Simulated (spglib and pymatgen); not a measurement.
Space group Pm-3m (No. 221); a = b = c = 3.7809 Å, α = β = γ = 90.00°

```
atom  site  symmetry       x       y       z
----  ----  --------  ------  ------  ------
Sc      1a      m-3m  0.0000  0.0000  0.0000
Co      3c    4/mm.m  0.0000  0.5000  0.5000
C       1b      m-3m  0.5000  0.5000  0.5000
```

Question: Which reflections appear in the electron diffraction pattern down [111]?

Answer: one of each Friedel pair, out to 0.75 1/Å (kinematic intensities, thin crystal, no double diffraction; above 0.5 % of the strongest):

| hkl | g (1/Å) | d (Å) | I (%) |
|---|---|---|---|
| 1 0 -1 | 0.374 | 2.674 | 3.5 |
| 1 -1 0 | 0.374 | 2.674 | 3.5 |
| 0 1 -1 | 0.374 | 2.674 | 3.5 |
| 2 -1 -1 | 0.648 | 1.544 | 0.6 |
| 1 1 -2 | 0.648 | 1.544 | 0.6 |
| 1 -2 1 | 0.648 | 1.544 | 0.6 |
| 2 0 -2 | 0.748 | 1.337 | 100 |
| 2 -2 0 | 0.748 | 1.337 | 100 |
| 0 2 -2 | 0.748 | 1.337 | 100 |

The structure is the DFT-relaxed one (GGA, GGA+U or r2SCAN) of Materials Project entry mp-10270. Analysis: spglib and pymatgen, 0.01 Å.
